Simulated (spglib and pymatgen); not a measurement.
```cif
data_Gd3S6Sm3
_chemical_formula_sum 'Sm3 Gd3 S6'
_space_group_name_H-M_alt 'R-3m :H'
_space_group_IT_number 166
_space_group_name_Hall '-R 3 2"'
_cell_length_a 3.97648
_cell_length_b 3.97648
_cell_length_c 19.51911
_cell_angle_alpha 90.000
_cell_angle_beta 90.000
_cell_angle_gamma 120.000
loop_
_atom_site_label
_atom_site_type_symbol
_atom_site_symmetry_multiplicity
_atom_site_Wyckoff_symbol
_atom_site_fract_x
_atom_site_fract_y
_atom_site_fract_z
_atom_site_occupancy
Sm1 Sm 3 b 0.00000 0.00000 0.50000 1
Gd1 Gd 3 a 0.00000 0.00000 0.00000 1
S1 S 6 c 0.00000 0.00000 0.25179 1
```

Q: Decompose the zone-centre vibrations into irreducible representations and say which are IR or Raman active.

A: Point group -3m, 4 atoms in the primitive cell, 12 modes. Γ = A1g + Eg + 3A2u + 3Eu. Acoustic: A2u + Eu. IR active: 2A2u + 2Eu. Raman active: A1g + Eg. Silent: none. (Labels as in phonopy's character tables, standard setting.)

Structure: Materials Project mp-1219007, relaxed with DFT. By spglib and pymatgen, symprec 0.01 Å.
